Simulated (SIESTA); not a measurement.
SIESTA run on ZnO (P6_3mc, 4 atoms in the cell): self-consistent single point.

Computed with GGA PBE, numerical atomic orbitals DZP, PseudoDojo PBE standard norm-conserving potentials (rewritten from UPF to PSML) (SIESTA).

The change in words: lattice scaled by 0.98. Reference geometry:
```xyz
4
Lattice="3.1645 0.0000 0.0000 -1.5823 2.7405 0.0000 0.0000 0.0000 5.1046" Properties=species:S:1:pos:R:3 pbc="T T T"
Zn     1.5823     0.9135     2.5553
Zn     0.0000     1.8270     0.0030
O      1.5823     0.9135     4.4906
O      0.0000     1.8270     1.9383
```

Reference input (self-consistent single point, DFT, GGA PBE, numerical atomic orbitals DZP, PseudoDojo PBE standard norm-conserving potentials (rewritten from UPF to PSML)): XC.functional = GGA; XC.authors = PBE; potentials = PseudoDojo PBE standard; PAO.BasisSize = DZP; PAO.EnergyShift = 0.01 Ry; MeshCutoff = 350 Ry; kgrid.MonkhorstPack = 10 10 5; OccupationFunction = FD; ElectronicTemperature = 10 K; MaxSCFIterations = 150; SCF.Mixer.Method = Pulay; SCF.Mixer.Weight = 0.2. This run's input differs from it in these lines:

```diff
@@ -10,7 +10,7 @@
 %endblock ChemicalSpeciesLabel
-LatticeConstant              3.164510 Ang
+LatticeConstant              3.101220 Ang
 %block LatticeVectors
      1.000000000    0.000000000    0.000000000
-    -0.500000000    0.866025072    0.000000000
-     0.000000000    0.000000000    1.613066162
+    -0.500000000    0.866024984    0.000000000
+     0.000000000    0.000000000    1.613066148
 %endblock LatticeVectors
@@ -18,6 +18,6 @@
 %block AtomicCoordinatesAndAtomicSpecies
-     0.500000500    0.288674735    0.807484790  1
-    -0.000000500    0.577350337    0.000951709  1
-     0.500000500    0.288674735    1.419046564  2
-    -0.000000500    0.577350337    0.612513483  2
+     0.500000500    0.288674706    0.807484783  1
+    -0.000000500    0.577350278    0.000951709  1
+     0.500000500    0.288674706    1.419046552  2
+    -0.000000500    0.577350278    0.612513478  2
 %endblock AtomicCoordinatesAndAtomicSpecies
```

The program printed (abridged):

```
        iscf     Eharris(eV)        E_KS(eV)     FreeEng(eV)     dDmax    Ef(eV) dHmax(eV)
   scf:    1   -12197.251567   -12245.532763   -12245.532782  1.044012  0.565951 25.937348
   scf:    2   -12286.672322   -12269.981297   -12269.981297  0.384709 -1.197288  9.900185
   scf:    3   -12274.658102   -12272.984991   -12272.984991  0.222386 -1.417680  2.836044
   scf:    4   -12272.232299   -12272.638082   -12272.638082  0.069283 -0.994886  4.906003
   scf:    5   -12273.389435   -12273.140225   -12273.140225  0.164391 -1.268760  0.071281
   [... 2 lines left out ...]
   scf:    8   -12273.140521   -12273.140519   -12273.140519  0.000451 -1.295535  0.005504
   scf:    9   -12273.140521   -12273.140520   -12273.140520  0.000264 -1.297478  0.001037
   scf:   10   -12273.140520   -12273.140520   -12273.140520  0.000096 -1.298093  0.001447
   scf:   11   -12273.140520   -12273.140520   -12273.140520  0.000050 -1.297759  0.000009
SCF Convergence by DM+H criterion
max |DM_out - DM_in|         :     0.0000496542
max |H_out - H_in|      (eV) :     0.0000093062
SCF cycle converged after 11 iterations

Using DM_out to compute the final energy and forces

siesta: E_KS(eV) =           -12273.1405

siesta: E_KS - E_eggbox =    -12273.1405

siesta: Atomic forces (eV/Ang):
     1   -0.000269    0.000162    0.043377
     2    0.000269   -0.000162    0.043377
     3   -0.000151    0.000096   -0.050870
     4    0.000151   -0.000096   -0.050870
   Tot    0.000000   -0.000000   -0.014986
   Max    0.050870
   Res    0.027293    sqrt( Sum f_i^2 / 3N )
   Max    0.050870    constrained

Stress tensor Voigt[x,y,z,yz,xz,xy] (kbar):     -277.77     -277.43     -265.83       -0.00        0.00        0.30
(Free)E + p*V (eV/cell)   -12266.0234
   [... lines left out ...]
siesta: FreeEng =    -12273.140520
   [... lines left out ...]
siesta:    -0.173370    0.000186    0.000000
siesta:     0.000186   -0.173156   -0.000000
siesta:     0.000000   -0.000000   -0.165918

siesta: Cell volume =         41.665858 Ang**3

siesta: Pressure (static):
siesta:                Solid            Molecule  Units
siesta:           0.00186041          0.00187606  Ry/Bohr**3
siesta:           0.17081502          0.17225209  eV/Ang**3
siesta:         273.67583517        275.97826596  kBar
```

The run converged in 11 iterations. Against the reference run the free energy goes up by 77.4 meV/atom, the pressure goes from 11.84 to 27.37 GPa, the largest force moves little (0.054 to 0.051 eV/Å) and the gap on the mesh goes from 1.250 to 1.355 eV.

The starting cell comes from a database of computed structures (which also holds hypothetical and non-ambient phases and stackings), without a prior relaxation at this level. Its lattice was rescaled by a random factor within 2.5 % of one. For this run, on top of that: lattice scaled by 0.98. Values carry the incompleteness of an atom-centred basis. With a pressure of about 27 GPa the cell is away from its equilibrium volume at this level.
